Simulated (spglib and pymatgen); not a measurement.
**CsBaVS4 in Pnma**

Space group Pnma (No. 62); a = 12.1548 Å, b = 6.9589 Å, c = 10.1561 Å, α = 90.00°, β = 90.00°, γ = 90.00°

| atom | site | symmetry | x | y | z |
|---|---|---|---|---|---|
| Cs | 4c | .m. | 0.0664 | 0.7500 | 0.1331 |
| Ba | 4c | .m. | 0.3505 | 0.2500 | 0.0948 |
| V | 4c | .m. | 0.1694 | 0.2500 | 0.3809 |
| S | 8d | 1 | 0.2743 | 0.0012 | 0.3681 |
| S | 4c | .m. | 0.0608 | 0.2500 | 0.2124 |
| S | 4c | .m. | 0.0776 | 0.2500 | 0.5627 |

Problem. Expand the sites to the full conventional cell.

Solution. 28 atoms, in fractional coordinates:

| atom | x | y | z |
|---|---|---|---|
| Cs | 0.0664 | 0.7500 | 0.1331 |
| Cs | 0.4336 | 0.2500 | 0.6331 |
| Cs | 0.5664 | 0.7500 | 0.3669 |
| Cs | 0.9336 | 0.2500 | 0.8669 |
| Ba | 0.1495 | 0.7500 | 0.5948 |
| Ba | 0.3505 | 0.2500 | 0.0948 |
| Ba | 0.6495 | 0.7500 | 0.9052 |
| Ba | 0.8505 | 0.2500 | 0.4052 |
| V | 0.1694 | 0.2500 | 0.3809 |
| V | 0.3306 | 0.7500 | 0.8809 |
| V | 0.6694 | 0.2500 | 0.1191 |
| V | 0.8306 | 0.7500 | 0.6191 |
| S | 0.2257 | 0.5012 | 0.8681 |
| S | 0.2257 | 0.9988 | 0.8681 |
| S | 0.2743 | 0.0012 | 0.3681 |
| S | 0.2743 | 0.4988 | 0.3681 |
| S | 0.7257 | 0.5012 | 0.6319 |
| S | 0.7257 | 0.9988 | 0.6319 |
| S | 0.7743 | 0.0012 | 0.1319 |
| S | 0.7743 | 0.4988 | 0.1319 |
| S | 0.0608 | 0.2500 | 0.2124 |
| S | 0.4392 | 0.7500 | 0.7124 |
| S | 0.5608 | 0.2500 | 0.2876 |
| S | 0.9392 | 0.7500 | 0.7876 |
| S | 0.0776 | 0.2500 | 0.5627 |
| S | 0.4224 | 0.7500 | 0.0627 |
| S | 0.5776 | 0.2500 | 0.9373 |
| S | 0.9224 | 0.7500 | 0.4373 |

Structure: Materials Project mp-1192754, relaxed with DFT. By spglib and pymatgen, symprec 0.01 Å.
